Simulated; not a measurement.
A self-consistent single point of AuAl₂ (I4mm, 3 atoms in the cell) with the unnamed code.

Computed with PBE (plane waves, PAW; the unnamed code).

```
CELL_PARAMETERS angstrom
      0.00000     3.01500     3.01500
      3.01500     0.00000     3.01500
      3.01500     3.01500     0.00000
ATOMIC_POSITIONS crystal
  Al 0.25000 0.25000 0.25000
  Al 0.75000 0.75000 0.75000
  Au 0.00829 0.00829 0.99171
```

Reference input (self-consistent single point, DFT, PBE, plane waves, default PAW files): basis.ecutwfc = 420 eV; kpoints.mp_grid.grid = 10 10 10; hamiltonian.xc = pbe; hamiltonian.pseudopotentials = {kind: paw} (the program's default PAW files); scf.occupations.method = fermi_dirac; scf.occupations.width = 0.1 eV. This run's input differs from it in these lines:

Input for the unnamed code:
```diff
@@ -14,3 +14,3 @@
   mp_grid:
-    grid: [10, 10, 10]
+    grid: [16, 16, 16]
 hamiltonian:
@@ -21,4 +21,4 @@
   occupations:
-    method: fermi_dirac
-    width: 0.1
+    method: cold
+    width: 1.0
 output:
```

Output (repeated stretches shortened):

```
SCF iter   1: F=—  HF=-14225.592106 eV  |F-HF|=—  |Δ(HF+E_count)|=         —  Δρ=2.70e-3  dr2=3.78e-3  ethr=1.77e-3  ⟨swp⟩=4.9  Hψ=29608  notcnv=0
all-band conjugate gradients solve this SCF's bands
preconditioner: auto → Kerker (q_TF=auto, 2.394 Å⁻¹)
SCF iter   2: F=—  HF=-14225.592504 eV  |F-HF|=—  |Δ(HF+E_count)|=   3.98e-4  S|Δr|=    0.00e0  Δρ=1.20e-3  dr2=7.80e-4  ethr=1.51e-5  ⟨swp⟩=2.4  Hψ=11673  notcnv=0
   [... lines left out ...]
SCF iter   5: F=—  HF=-14225.593048 eV  |F-HF|=—  |Δ(HF+E_count)|=   2.70e-5  S|Δr|=    0.00e0  Δρ=5.16e-5  dr2=2.68e-6  ethr=8.02e-8  ⟨swp⟩=2.0  Hψ=9129  notcnv=0
SCF iter   6: F=—  HF=-14225.593049 eV  |F-HF|=—  |Δ(HF+E_count)|=   8.85e-7  S|Δr|=    0.00e0  Δρ=1.37e-5  dr2=1.03e-7  ethr=4.00e-10  ⟨swp⟩=4.1  Hψ=32077  notcnv=0
SCF iter   7: F=-14225.593049 eV  HF=-14225.593049 eV  |F-HF|=1.36e-10  |Δ(HF+E_count)|=   2.01e-8  S|Δr|=    0.00e0  Δρ=1.41e-6  dr2=7.99e-10  ethr=4.00e-10  ⟨swp⟩=4.0  Hψ=19355  notcnv=0
SCF 1 converged in 7 iterations: F = -14225.593049 eV  dr2 = 7.99e-10
Stability not checked (fill_not_monotonic)
Free energy (F): -14225.593049 eV
Internal energy: -14225.667204 eV  (E = F + TS)
E sigma→0 (E₀):  -14225.617767 eV
Entropy (-TS):   0.074155 eV (24.718 meV/atom)
Fermi energy:    11.089703 eV
--- Forces (eV/Å), atoms counted from 1 ---
  atom   1  Al    -0.00000000     0.00000000     0.19800094
  atom   2  Al     0.00000000    -0.00000000     0.19800094
  atom   3  Au     0.00000000     0.00000000    -0.39601792
--- Stress (GPa, compression-positive) ---
        1.726306       0.000000       0.000000
        0.000000       1.726306       0.000000
        0.000000       0.000000       1.627887
  P = ⅓ Tr σ = 1.6935 GPa (16.935 kbar)
  The stress holds the Pulay correction. Without it, at fixed plane waves, as pw.x and ABINIT print it: P = 1.6419 GPa
```

The run converged in 7 iterations. Against the reference run the free energy goes up by 14.4 meV/atom, the pressure goes from 1.82 to 1.69 GPa and the largest force stays at 0.396 eV/Å.

The starting cell has typed, rounded lattice constants, without a prior relaxation at this level. Its lattice was rescaled by up to half a per cent. One atom was moved a little off its site on purpose. The unnamed code's pressure includes its estimate of the finite-basis (Pulay) stress.
